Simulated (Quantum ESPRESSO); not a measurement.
```
Al3Sc
1.0
    4.08770     0.00000     0.00000
    0.00000     4.08770     0.00000
    0.00000     0.00000     4.08770
Sc Al
1 3
Direct
  0.00000   0.00000   0.01223
  0.00000   0.50000   0.50000
  0.50000   0.00000   0.50000
  0.50000   0.50000   0.00000
```

Method: PBE, PseudoDojo standard norm-conserving (PBE) pseudopotentials (plane waves; Quantum ESPRESSO).

The set-up and first iterations of a Quantum ESPRESSO log for Al₃Sc (P4mm, 4 atoms in the cell):

```
     Message from routine iosys:
     BEWARE:  force calculation with tetrahedra (not recommanded)
     Message from routine iosys:
     BEWARE: stress calculation with tetrahedra (not recommanded)
     [opt_tetra]  Optimized tetrahedron method is used.
     G-vector sticks info
     --------------------
     sticks:   dense  smooth     PW     G-vecs:    dense   smooth      PW
     Sum        1513    1513    437                44395    44395    6979

     bravais-lattice index     =            6
     lattice parameter (alat)  =       7.7246  a.u.
     unit-cell volume          =     460.9286 (a.u.)^3
     number of atoms/cell      =            4
     number of atomic types    =            2
     number of electrons       =        20.00
     number of Kohn-Sham states=           14
     kinetic-energy cutoff     =      80.0000  Ry
     charge density cutoff     =     320.0000  Ry
     scf convergence threshold =      1.0E-10
   [... lines left out ...]
     Pseudo is Norm-conserving + core correction, Zval = 11.0
     Using radial grid of 1662 points,  6 beta functions with:

     ./Al.upf
     Pseudo is Norm-conserving + core correction, Zval =  3.0
     Using radial grid of 1876 points,  6 beta functions with:

     atomic species   valence    mass     pseudopotential
     Sc               11.00    44.95590     Sc( 1.00)
     Al                3.00    26.98150     Al( 1.00)

      8 Sym. Ops. (no inversion) found

   Cartesian axes

     site n.     atom                  positions (alat units)
         1        Sc     tau(   1) = (   0.0000000   0.0000000   0.0122320  )
         2        Al     tau(   2) = (   0.0000000   0.5000000   0.5000000  )
         3        Al     tau(   3) = (   0.5000000   0.0000000   0.5000000  )
         4        Al     tau(   4) = (   0.5000000   0.5000000   0.0000000  )

     number of k points=    18 (tetrahedron method)
                       cart. coord. in units 2pi/alat
        k(    1) = (   0.0000000   0.0000000   0.0000000), wk =   0.0312500
        k(    2) = (   0.0000000   0.0000000   0.2500000), wk =   0.0625000
        k(    3) = (   0.0000000   0.0000000  -0.5000000), wk =   0.0312500
   [... 15 lines left out ...]

     Dense  grid:    44395 G-vectors     FFT dimensions: (  45,  45,  45)

     Initial potential from superposition of free atoms

     starting charge      19.9900, renormalised to      20.0000
     Self-consistent Calculation

     iteration #  1     ecut=    80.00 Ry     beta= 0.70

     Threshold (ethr) on eigenvalues was too large:
     Diagonalizing with lowered threshold

     total energy              =    -110.80190562 Ry
     estimated scf accuracy    <       0.03852745 Ry

     iteration #  2     ecut=    80.00 Ry     beta= 0.70

     total energy              =    -110.80383830 Ry
     estimated scf accuracy    <       0.03061708 Ry

     iteration #  3     ecut=    80.00 Ry     beta= 0.70

     total energy              =    -110.81110229 Ry
     estimated scf accuracy    <       0.00148525 Ry
```

Question: How does the run end?

Answer: The run ended unconverged after 100 iterations. It gives no final result for the task that was set. Warnings to mind: c_bands:  1 eigenvalues not converged. The log goes on:

```
   [... 95 blocks of this kind left out ...]

     iteration # 99     ecut=    80.00 Ry     beta= 0.70

     total energy              =    -110.81155944 Ry
     estimated scf accuracy    <          2.0E-09 Ry

     iteration #100     ecut=    80.00 Ry     beta= 0.70

     total energy              =    -110.81155940 Ry
     estimated scf accuracy    <       0.00000162 Ry
     End of self-consistent calculation

     convergence NOT achieved after 100 iterations: stopping

   JOB DONE.
```

The starting cell has typed, rounded lattice constants, without a prior relaxation at this level. Its lattice was rescaled by up to half a per cent. One atom was moved a little off its site on purpose.

The run was DFT, PBE, plane waves, PseudoDojo standard norm-conserving (PBE) pseudopotentials. Main settings of its input:

ecutwfc: 80 Ry
occupations: tetrahedra_opt
potentials: {Sc: Sc.upf, Al: Al.upf}
K_POINTS: automatic 4 4 4 0 0 0
conv_thr: 1e-10 Ry
